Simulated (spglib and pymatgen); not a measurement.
Given:

```
CELL_PARAMETERS angstrom
      4.13987     0.00000     0.00000
     -2.06994     3.58523     0.00000
      0.00000     0.00000     6.69329
ATOMIC_POSITIONS crystal
  Li 0.66667 0.33333 0.87688
  Li 0.33333 0.66667 0.37688
  Br 0.66667 0.33333 0.49812
  Br 0.33333 0.66667 0.99812
```

Task: Find the space group, the conventional cell and the occupied Wyckoff positions.

Result: Hexagonal, point group 6mm, Pearson symbol hP4, wurtzite structure; the primitive cell holds 4 atoms. Sites, in one of the equivalent choices of origin:

Space group P6₃mc (No. 186); a = 4.140 Å, b = 4.140 Å, c = 6.693 Å, α = 90.00°, β = 90.00°, γ = 120.00°

```tsv
atom	site	symmetry	x	y	z
Li	2b	3m.	0.3333	0.6667	0.3769
Br	2b	3m.	0.6667	0.3333	0.4981
```

Structure: Materials Project mp-976280, relaxed with DFT. Worked out with spglib and pymatgen to 0.01 Å.
